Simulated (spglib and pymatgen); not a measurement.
## K₆Pb₂O₅: a form to analyse

An unreduced description of a crystal follows.

```cif
data_K12O10Pb4
_chemical_formula_sum 'K12 O10 Pb4'
_space_group_name_H-M_alt 'P 1'
_space_group_IT_number 1
_cell_length_a 13.27901
_cell_length_b 16.44954
_cell_length_c 9.75377
_cell_angle_alpha 48.979
_cell_angle_beta 69.286
_cell_angle_gamma 114.614
loop_
_space_group_symop_operation_xyz
  'x, y, z'
loop_
_atom_site_label
_atom_site_type_symbol
_atom_site_fract_x
_atom_site_fract_y
_atom_site_fract_z
_atom_site_occupancy
K1 K 0.97317 0.06426 0.20566 1
K2 K 0.03707 0.37816 0.26006 1
K3 K 0.75957 0.84836 0.88376 1
K4 K 0.82237 0.17166 0.95566 1
K5 K 0.22917 0.07196 0.29216 1
K6 K 0.95167 0.54216 0.91586 1
K7 K 0.53527 0.86636 0.74846 1
K8 K 0.70187 0.54546 0.80736 1
K9 K 0.01557 0.85606 0.97026 1
K10 K 0.28687 0.37486 0.36856 1
K11 K 0.16637 0.74866 0.22026 1
K12 K 0.45347 0.05396 0.42746 1
O1 O 0.09057 0.30106 0.09936 1
O2 O 0.71967 0.42746 0.70126 1
O3 O 0.91417 0.35806 0.94426 1
O4 O 0.07457 0.56226 0.23166 1
O5 O 0.25167 0.24386 0.28916 1
O6 O 0.73707 0.67646 0.88676 1
O7 O 0.26907 0.49286 0.47466 1
O8 O 0.49167 0.21446 0.45326 1
O9 O 0.49707 0.70586 0.72266 1
O10 O 0.89817 0.61926 0.07656 1
Pb1 Pb 0.46367 0.56546 0.72376 1
Pb2 Pb 0.27877 0.59936 0.53566 1
Pb3 Pb 0.52507 0.35486 0.45216 1
Pb4 Pb 0.70997 0.32096 0.64026 1
```

Task: What is the symmetry of this crystal? Give space group, standard cell and sites.

Result: Triclinic, point group -1, Pearson symbol aP26; the primitive cell holds 26 atoms. Sites, in one of the equivalent choices of origin:

Space group P-1 (No. 2); a = 6.406 Å, b = 7.607 Å, c = 12.454 Å, α = 78.85°, β = 84.13°, γ = 87.78°

```tsv
atom	site	symmetry	x	y	z
K	2i	1	0.4333	0.6076	0.3653
K	2i	1	0.0792	0.5928	0.6165
K	2i	1	0.3160	0.9492	0.1230
K	2i	1	0.3047	0.4878	0.1222
K	2i	1	0.2218	0.2994	0.8747
K	2i	1	0.4099	0.1328	0.3753
Pb	2i	1	0.0869	0.1287	0.6452
Pb	2i	1	0.7589	0.2104	0.1360
O	2i	1	0.3523	0.0515	0.7553
O	2i	1	0.5151	0.2422	0.0264
O	2i	1	0.2542	0.3260	0.5219
O	2i	1	0.6196	0.3831	0.2430
O	2i	1	0.0806	0.6941	0.2580
```

The structure is the DFT-relaxed one (GGA, GGA+U or r2SCAN) of Materials Project entry mp-505187. By spglib and pymatgen, symprec 0.01 Å.
